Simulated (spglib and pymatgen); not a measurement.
KLiZn3O4 in Cm

```cif
data_K2Li2O8Zn6
_chemical_formula_sum 'K2 Li2 Zn6 O8'
_space_group_name_H-M_alt 'Cm'
_space_group_IT_number 8
_space_group_name_Hall 'C -2y'
_cell_length_a 11.72131
_cell_length_b 3.36388
_cell_length_c 8.27706
_cell_angle_alpha 90.000
_cell_angle_beta 134.421
_cell_angle_gamma 90.000
loop_
_atom_site_label
_atom_site_type_symbol
_atom_site_symmetry_multiplicity
_atom_site_Wyckoff_symbol
_atom_site_fract_x
_atom_site_fract_y
_atom_site_fract_z
_atom_site_occupancy
K1 K 2 a 0.00496 0.00000 0.00365 1
Li1 Li 2 a 0.31995 0.50000 0.18738 1
Zn1 Zn 2 a 0.19691 0.00000 0.83883 1
Zn2 Zn 2 a 0.36992 0.00000 0.54071 1
Zn3 Zn 2 a 0.12270 0.50000 0.43896 1
O1 O 2 a 0.26514 0.50000 0.36820 1
O2 O 2 a 0.22667 0.00000 0.62984 1
O3 O 2 a 0.09551 0.50000 0.82330 1
O4 O 2 a 0.39825 0.00000 0.16915 1
```

Task: Do the factor-group analysis of the Γ-point phonons.

Result: Point group m, 9 atoms in the primitive cell, 27 modes. Γ = 18A' + 9A''. Acoustic: 2A' + A''. IR active: 16A' + 8A''. Raman active: 16A' + 8A''. Silent: none. (Labels as in phonopy's character tables, standard setting.)

Structure: Materials Project mp-1223469, relaxed with DFT. (spglib and pymatgen; tolerance 0.01 Å.)
